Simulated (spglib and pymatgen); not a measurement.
Space group P-1 (No. 2); a = 7.003 Å, b = 7.793 Å, c = 9.871 Å, α = 105.87°, β = 99.03°, γ = 114.33°

| atom | site | symmetry | x | y | z |
|---|---|---|---|---|---|
| Na | 2i | 1 | 0.6832 | 0.7814 | 0.0247 |
| Na | 2i | 1 | 0.6873 | 0.1389 | 0.4210 |
| Si | 2i | 1 | 0.2208 | 0.8553 | 0.1501 |
| Si | 2i | 1 | 0.4323 | 0.6278 | 0.2491 |
| Si | 2i | 1 | 0.1489 | 0.3934 | 0.7357 |
| Si | 2i | 1 | 0.9579 | 0.2536 | 0.1886 |
| Cu | 2i | 1 | 0.1938 | 0.1534 | 0.4267 |
| O | 2i | 1 | 0.8249 | 0.1154 | 0.0095 |
| O | 2i | 1 | 0.3840 | 0.7487 | 0.1436 |
| O | 2i | 1 | 0.9366 | 0.0932 | 0.2658 |
| O | 2i | 1 | 0.0164 | 0.3141 | 0.8488 |
| O | 2i | 1 | 0.4690 | 0.2272 | 0.5799 |
| O | 2i | 1 | 0.3354 | 0.0678 | 0.2862 |
| O | 2i | 1 | 0.0477 | 0.2334 | 0.5686 |
| O | 2i | 1 | 0.5980 | 0.5534 | 0.1796 |
| O | 2i | 1 | 0.8389 | 0.3872 | 0.2534 |
| O | 2i | 1 | 0.2098 | 0.4095 | 0.2015 |

Task: List all atoms of the conventional cell.

Result: 34 atoms, in fractional coordinates:

```json
[
 {"atom": "Na", "x": "0.3168", "y": "0.2186", "z": "0.9753"},
 {"atom": "Na", "x": "0.6832", "y": "0.7814", "z": "0.0247"},
 {"atom": "Na", "x": "0.3127", "y": "0.8611", "z": "0.5790"},
 {"atom": "Na", "x": "0.6873", "y": "0.1389", "z": "0.4210"},
 {"atom": "Si", "x": "0.2208", "y": "0.8553", "z": "0.1501"},
 {"atom": "Si", "x": "0.7792", "y": "0.1447", "z": "0.8499"},
 {"atom": "Si", "x": "0.4323", "y": "0.6278", "z": "0.2491"},
 {"atom": "Si", "x": "0.5677", "y": "0.3722", "z": "0.7509"},
 {"atom": "Si", "x": "0.1489", "y": "0.3934", "z": "0.7357"},
 {"atom": "Si", "x": "0.8511", "y": "0.6066", "z": "0.2643"},
 {"atom": "Si", "x": "0.0421", "y": "0.7464", "z": "0.8114"},
 {"atom": "Si", "x": "0.9579", "y": "0.2536", "z": "0.1886"},
 {"atom": "Cu", "x": "0.1938", "y": "0.1534", "z": "0.4267"},
 {"atom": "Cu", "x": "0.8062", "y": "0.8466", "z": "0.5733"},
 {"atom": "O", "x": "0.1751", "y": "0.8846", "z": "0.9905"},
 {"atom": "O", "x": "0.8249", "y": "0.1154", "z": "0.0095"},
 {"atom": "O", "x": "0.3840", "y": "0.7487", "z": "0.1436"},
 {"atom": "O", "x": "0.6160", "y": "0.2513", "z": "0.8564"},
 {"atom": "O", "x": "0.0634", "y": "0.9068", "z": "0.7342"},
 {"atom": "O", "x": "0.9366", "y": "0.0932", "z": "0.2658"},
 {"atom": "O", "x": "0.0164", "y": "0.3141", "z": "0.8488"},
 {"atom": "O", "x": "0.9836", "y": "0.6859", "z": "0.1512"},
 {"atom": "O", "x": "0.4690", "y": "0.2272", "z": "0.5799"},
 {"atom": "O", "x": "0.5310", "y": "0.7728", "z": "0.4201"},
 {"atom": "O", "x": "0.3354", "y": "0.0678", "z": "0.2862"},
 {"atom": "O", "x": "0.6646", "y": "0.9322", "z": "0.7138"},
 {"atom": "O", "x": "0.0477", "y": "0.2334", "z": "0.5686"},
 {"atom": "O", "x": "0.9523", "y": "0.7666", "z": "0.4314"},
 {"atom": "O", "x": "0.4020", "y": "0.4466", "z": "0.8204"},
 {"atom": "O", "x": "0.5980", "y": "0.5534", "z": "0.1796"},
 {"atom": "O", "x": "0.1611", "y": "0.6128", "z": "0.7466"},
 {"atom": "O", "x": "0.8389", "y": "0.3872", "z": "0.2534"},
 {"atom": "O", "x": "0.2098", "y": "0.4095", "z": "0.2015"},
 {"atom": "O", "x": "0.7902", "y": "0.5905", "z": "0.7985"}
]
```

Coordinates from mp-18033 of the Materials Project (computed, not measured). By spglib and pymatgen, symprec 0.01 Å.
